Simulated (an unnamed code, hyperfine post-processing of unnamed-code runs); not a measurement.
# Reading the 7Li spectrum of LiMnPCO7

Calculated values: DFT, PBEsol+U, plane-wave PAW, default files (PAW set soft_2), collinear spin, scalar-relativistic (unnamed code), contact and point-dipole shifts scaled to 320 K with Θ = 0 K (a pure Curie law); spin-only moments, above the ordering temperature.

```xyz
22
Lattice="5.1852 0.0000 0.0000 -0.1007 6.2288 0.0000 -0.5586 -0.1409 8.5865" Properties=species:S:1:pos:R:3 pbc="T T T"
Mn    3.6968    1.4727    5.6404
Mn    0.8291    4.6152    2.9461
P     3.3788    4.5831    4.8719
P     1.1471    1.5048    3.7146
O     0.9695    4.9911    8.0456
O     4.4272    1.4038    7.4358
O     2.3283    1.2442    6.9882
O     3.8690    5.7821    5.7331
O     3.5693    3.3436    5.7605
O     1.8747    4.7659    4.5276
O     0.3388    1.5727    5.0278
O     4.1870    4.5153    3.5587
O     2.6512    1.3220    4.0589
O     0.9566    2.7444    2.8260
O     0.6569    0.3059    2.8534
O     2.1975    4.8438    1.5983
O     0.0987    4.6841    1.1507
O     3.5564    1.0969    0.5409
C     3.2337    1.1819    7.9518
C     1.2922    4.9060    0.6347
Li    0.6727    0.0968    6.7642
Li    3.8532    5.9911    1.8223
```

7Li MAS at 9.4 T (155.6 MHz), 62.5 kHz, 320 K; contact and dipolar shift alone, no orbital or quadrupolar part; lines under 1.5 % of the strongest are left out. NMR lines, with heights relative to the strongest:

```csv
position (ppm),intensity
-710.3,2.2
-308.5,22
93.3,100
495.0,16
896.8,4.8
```

Q: Find the isotropic shifts among the lines and assign them to the Li sites.

Sidebands are spaced by 402 ppm (the spinning rate over the resonance of 155.6 MHz). An isotropic line need not be the tallest: it is the area-weighted centre of its own family of sidebands, and the one that stays put when the rate is changed. Isotropic shifts: 93 ppm for atom 21 and the 1 atom equivalent to it (2 Mn through links of 82 to 89° (3) and 125° (1)), reduced anisotropy 611 ppm.

Measured cost of this study's runs, whether or not they are used above (unnamed code, LiMnPCO7, 22 atoms), all on 4 threads of AMD EPYC 9R45 (Zen 5), shared host:

| run | level | k-mesh | cutoff | runs | wall time |
| --- | --- | --- | --- | --- | --- |
| relaxation of atoms and fields at the nuclei | PBEsol+U, spin-polarised | 4×3×3 | 420 eV | 1 | 60 s |
| SCF and fields at the nuclei | PBEsol+U, spin-polarised | 5×4×3 | 420 eV | 3 | 13 to 22 s each |
| SCF and fields at the nuclei | r2SCAN, spin-polarised | 5×4×3 | 500 eV | 1 | 29 s |
| SCF and fields at the nuclei (altered settings) | PBEsol+U, spin-polarised | 1×1×1 | 420 eV | 1 | 2.3 s |

[Logs are printed without paths, hosts, clocks, repeated set-up lines and the standing remarks that a program may print on its own settings, such as how far it seeks lower states.]

[Hosts, paths, dates, database ids (printed as entryN), source tags and the programs' standing remarks are cut or masked in the printed files.]
